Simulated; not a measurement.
# Worked example: self-consistent single point of Ni₆SnSb (P1, 8 atoms in the cell) in the unnamed code

Computed with PBEsol, default PAW files made with PBE (plane waves; the unnamed code).

Input:

Input for the unnamed code:
```yaml
# Ni6SnSb
crystal:
  lattice:
    - [4.236750, 0.000000, 0.000000]
    - [0.000000, 5.274430, 0.000000]
    - [0.000000, 0.000000, 4.480660]
  atoms:
    - { symbol: Ni, position: [0.495274, 0.747717, 0.825387] }
    - { symbol: Ni, position: [0.498753, 0.256708, 0.842071] }
    - { symbol: Ni, position: [0.002161, 0.748976, 0.171692] }
    - { symbol: Ni, position: [0.009687, 0.252957, 0.173381] }
    - { symbol: Ni, position: [-0.006182, 0.499342, 0.693585] }
    - { symbol: Ni, position: [0.502213, -0.002973, 0.299187] }
    - { symbol: Sn, position: [0.002218, -0.005017, 0.669281] }
    - { symbol: Sb, position: [0.495878, 0.502291, 0.325405] }
kpoints:
  mp_grid: { grid: [6, 5, 5] }
hamiltonian:
  xc: pbesol
  pseudopotentials: { kind: paw }
scf:
  occupations: { method: gaussian, width: 0.0037 Ry }
output:
  forces: true
  eigenvalues: true
  stress: true
```

Output (repeated stretches shortened):

```
WARN basis.ecutwfc = 420 eV, the default
WARN dft: RAYON_NUM_THREADS=1 ignored (pool sized by the plan → 1); use --threads N
Pseudopotentials: kind: paw
Pseudopotential: Ni, paw, valence charge 18
Pseudopotential: Sn, paw, valence charge 14
Pseudopotential: Sb, paw, valence charge 15
Crystal: 8 atoms, lattice volume = 100.127 Å³
Basis set: ecut = 420 eV, 1977 PW (Γ), exchange–correlation on 60×72×60 points (8 copies of the dense FFT grid, shifted against one another)
Bands: 83, of which v1, the nominal top of the filled ones, is band 69 counted from 1 (68 counted from 0)
Symmetry: 1 space group operations
Space group: P1 (ITA 1), of the structure as read, at distance tolerance 4.6e-5 Å
k-points: 76 of 150 (time reversal used)
PAW frozen core: Ni, regenerated for the run's functional, and the local potential with it
PAW frozen core: Sn, regenerated for the run's functional, and the local potential with it
PAW frozen core: Sb, regenerated for the run's functional, and the local potential with it
Initial density: superposition of atomic densities (neutral atoms: chi_scale 0, normalization atom), corrected by the library's trained network
Initial wavefunctions: pseudopotential atomic-orbital guess
Eigensolver: davidson
Functional: x = pbesol(κ = 0.804, μ = 0.12345679012345678), c = pbesol(β = 0.046)
SCF iter   1: F=—  HF=-47189.316472 eV  |F-HF|=—  |Δ(HF+E_count)|=         —  Δρ=2.60e-2  dr2=4.08e-1  ethr=1.77e-3  ⟨swp⟩=6.0  Hψ=23404  notcnv=0  defer=18
all-band conjugate gradients solve this SCF's bands
preconditioner: auto → Kerker (q_TF=auto, 2.875 Å⁻¹)
SCF iter   2: F=—  HF=-47189.259498 eV  |F-HF|=—  |Δ(HF+E_count)|=   5.70e-2  Δρ=7.15e-3  dr2=4.04e-2  ethr=2.98e-4  ⟨swp⟩=2.9  Hψ=11005  notcnv=0  defer=602
SCF iter   3: F=—  HF=-47189.253978 eV  |F-HF|=—  |Δ(HF+E_count)|=   5.52e-3  Δρ=2.16e-3  dr2=5.28e-3  ethr=2.95e-5  ⟨swp⟩=1.1  Hψ=5926  notcnv=0  defer=602
SCF iter   4: F=—  HF=-47189.253126 eV  |F-HF|=—  |Δ(HF+E_count)|=   8.52e-4  Δρ=4.22e-4  dr2=1.93e-4  ethr=3.85e-6  ⟨swp⟩=2.0  Hψ=7349  notcnv=0  defer=602
SCF iter   5: F=—  HF=-47189.253152 eV  |F-HF|=—  |Δ(HF+E_count)|=   2.61e-5  Δρ=1.69e-4  dr2=3.51e-5  ethr=1.41e-7  ⟨swp⟩=2.0  Hψ=10395  notcnv=0  defer=602
SCF iter   6: F=—  HF=-47189.253111 eV  |F-HF|=—  |Δ(HF+E_count)|=   4.11e-5  Δρ=7.12e-5  dr2=6.89e-6  ethr=2.56e-8  ⟨swp⟩=2.1  Hψ=8479  notcnv=0  defer=602
SCF iter   7: F=—  HF=-47189.253110 eV  |F-HF|=—  |Δ(HF+E_count)|=   8.33e-7  Δρ=1.96e-5  dr2=4.04e-7  ethr=5.03e-9  ⟨swp⟩=2.1  Hψ=7219  notcnv=0  defer=602
SCF iter   8: F=-47189.253110 eV  HF=-47189.253110 eV  |F-HF|=2.82e-8  |Δ(HF+E_count)|=   8.27e-8  Δρ=5.74e-6  dr2=3.70e-8  ethr=7.30e-11  ⟨swp⟩=9.4  Hψ=30543  notcnv=0
SCF 1 converged in 8 iterations: F = -47189.253110 eV  dr2 = 3.70e-8
SCF converged after 8 iterations
Free energy (F): -47189.253110 eV
Harris-Foulkes:  -47189.253110 eV  (|F-HF|=2.82e-8)
Internal energy: -47189.247512 eV  (E = F + TS)
E sigma→0 (E₀):  -47189.250311 eV
Entropy (-TS):   -0.005598 eV (-0.700 meV/atom)
Fermi energy:    18.369977 eV
--- Per-component energies (eV) ---
  E_band       = -1691.189855
  E_kinetic    = 2115.215801
  E_local      = -23416.219984  (includes V_loc(G=0)·N_el)
  E_nonlocal   = 4186.124234
  E_hartree    = 10165.644646
  E_xc         = -1026.339736
  E_vxc        = -853.864903  (∫ρ·V_xc dr)
  E_paw        = -18170.159463  (= ΣΔE_a)
  E_vpaw       = -4053.717801  (= ΣTr[D̂ρ^β])
  E_aug_tail   = 0.002873  (compensation charges beyond the density's cutoff)
  E_ewald      = -21045.316313
  E_core_change = 1.800430  (= ΣΔE_core)
  E_smearing   = -0.005598  (= −TS)
  E_closure    = -0.000000  (closes the sum)
  Σ components = -47189.253110   (vs F -47189.253110, Δ=0.00e0)
--- Forces (eV/Å), atoms counted from 1 ---
  atom   1  Ni     0.16051648     0.02015630    -0.01026310
  atom   2  Ni     0.10558907    -0.17621303    -0.54096396
  atom   3  Ni    -0.16427217    -0.02925987    -0.11203083
  atom   4  Ni    -0.38549471    -0.11188799    -0.05764807
  atom   5  Ni     0.05205164    -0.14609868    -0.10373302
  atom   6  Ni     0.08711707     0.11601488     0.25544777
  atom   7  Sn    -0.20311620     0.42268860     0.26735334
  atom   8  Sb     0.34760927    -0.09539948     0.30181127
  max |Σ_I F_I| component: 2.66e-5 eV/Å
--- Stress (GPa, compression-positive) ---
       -1.965628      -0.050706      -0.055588
       -0.050706      -1.566498       0.050256
       -0.055587       0.050256      -0.688023
  P = ⅓ Tr σ = -1.4067 GPa (-14.067 kbar)
  The stress holds the Pulay correction. Without it, at fixed plane waves, as pw.x and ABINIT print it: P = -1.4969 GPa
--- Band table (eV; the first three rows and the last of 76) ---
  k-point 0: bands = ["-84.3691", "-84.3629", "-84.3578", "-84.3409", "-84.2041", "-84.1880", "-44.9839", "-44.9740", "-44.9673", "-44.9616", "-44.9558", "-44.9366", "-44.9271", "-44.9111", "-44.9007", "-44.8742", "-44.8674", "-44.8557", "-44.8171", [...]
  k-point 1: bands = ["-84.3690", "-84.3629", "-84.3577", "-84.3409", "-84.2041", "-84.1881", "-44.9830", "-44.9738", "-44.9669", "-44.9621", "-44.9559", "-44.9379", "-44.9272", "-44.9113", "-44.9001", "-44.8742", "-44.8669", "-44.8562", "-44.8162", [...]
  k-point 2: bands = ["-84.3689", "-84.3630", "-84.3577", "-84.3409", "-84.2042", "-84.1881", "-44.9816", "-44.9737", "-44.9663", "-44.9627", "-44.9560", "-44.9401", "-44.9275", "-44.9117", "-44.8990", "-44.8741", "-44.8661", "-44.8570", "-44.8146", [...]
  k-point 75: bands = ["-84.3658", "-84.3648", "-84.3577", "-84.3419", "-84.2043", "-84.1882", "-44.9887", "-44.9806", "-44.9643", "-44.9498", "-44.9472", "-44.9366", "-44.9183", "-44.9098", "-44.8912", "-44.8847", "-44.8826", "-44.8605", [...]
```

The run converged in 8 iterations.

The starting cell comes from a database of computed structures (which also holds hypothetical and non-ambient phases and stackings), without a prior relaxation at this level. Its atoms were displaced at random from the sites of space group no. 25. Spin-orbit coupling is off. Spin polarisation is off. The unnamed code's pressure includes its estimate of the finite-basis (Pulay) stress.

Cost on one core of a shared machine: roughly 40 s.
